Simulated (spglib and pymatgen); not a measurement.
This cell was written in a non-standard basis with a shifted origin.

```xyz
24
Lattice="-4.6708 -2.6186 -7.3629 13.0058 0.0000 7.3629 4.6708 -2.6186 7.3629" Properties=species:S:1:pos:R:3 pbc="T T T"
O     14.0883    -3.5916     9.4057
O      8.0677    -2.3874     8.7555
O     14.5706    -2.5667    12.4370
O      6.7291    -2.3276     3.5723
O      3.3305    -3.8874     3.8712
O     10.5475    -2.6265     9.4036
O      0.2262    -2.6265    -0.1091
O      4.0446    -2.3276     5.7221
O      3.1883    -1.3625     3.5702
O      2.7059    -2.3874     0.5389
O     13.9461    -1.0667     9.1046
O      7.4431    -3.8874     5.4232
O      5.1626    -3.6853     0.1898
O      9.6912    -3.5916     7.2516
O      9.2088    -2.5667     4.2203
O      7.5854    -1.3625     5.7243
P      3.0405    -2.5350     4.6023
P      1.2302    -2.4191     1.0107
P      7.7331    -2.5350     4.6921
P      9.5434    -2.4191     8.2837
Sr     7.2189    -2.1811     0.9658
Sr     0.7160    -2.7730    -2.7156
Ti    -2.5354    -2.4770    -4.5564
Ti     3.9675    -2.4770    -0.8749
```

### Question
Find the space group, the conventional cell and the occupied Wyckoff positions.

### Answer
Monoclinic, point group 2/m, Pearson symbol mS48; the primitive cell holds 24 atoms. Sites, in one of the equivalent choices of origin:

Space group C2/c (No. 15); a = 16.670 Å, b = 5.237 Å, c = 8.224 Å, α = γ = 90.00°, β = 116.46°

| atom | site | symmetry | x | y | z |
|---|---|---|---|---|---|
| Sr | 4e | 2 | 0.0000 | 0.1935 | 0.2500 |
| Ti | 4d | -1 | 0.2500 | 0.2500 | 0.5000 |
| P | 8f | 1 | 0.3579 | 0.2389 | 0.2439 |
| O | 8f | 1 | 0.3360 | 0.4628 | 0.1037 |
| O | 8f | 1 | 0.1465 | 0.4807 | 0.3554 |
| O | 8f | 1 | 0.2835 | 0.2329 | 0.3080 |
| O | 8f | 1 | 0.0484 | 0.2215 | 0.6040 |

Coordinates from mp-1191111 of the Materials Project (computed, not measured). (spglib and pymatgen; tolerance 0.01 Å.)
